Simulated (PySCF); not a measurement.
C4H4BrF, SMILES CC(Br)=C=CF. Atoms are numbered in the order given.

```xyz
10

C     -1.5453    -1.2375     0.8840
C     -0.3694    -0.4581     0.3918
Br    -0.8475     1.2226    -0.4345
C      0.8947    -0.7889     0.4595
C      2.1649    -1.0970     0.5773
F      2.8394    -1.7987    -0.3463
H     -1.2123    -2.1788     1.3436
H     -2.1117    -0.6502     1.6241
H     -2.2297    -1.4629     0.0507
H      2.7939    -0.8210     1.4323
```
Charge 0, spin multiplicity 1.

Geometry: r2SCAN-D4/def2-SVP. The structure was generated by enumeration, and PubChem lists no compound with its InChIKey, so it may never have been made.

Computed with SMD-PBE0/def2-SVP run with PySCF.

Solvation free energies are E(SMD) − E(gas) at the gas-phase geometry, for 1 M in both phases. Bromine has the revised SMD18 radius of 2.60 Å. In vacuum the dipole moment is 1.95 D.

```json
[
 {"solvent": "water", "ΔG(solv) (kcal/mol)": "-0.4", "its non-electrostatic (CDS) part": "3.4", "dipole (D)": "2.51"},
 {"solvent": "acetone", "ΔG(solv) (kcal/mol)": "-5.0", "its non-electrostatic (CDS) part": "-1.4", "dipole (D)": "2.48"},
 {"solvent": "acetonitrile", "ΔG(solv) (kcal/mol)": "-4.8", "its non-electrostatic (CDS) part": "-1.1", "dipole (D)": "2.50"}
]
```
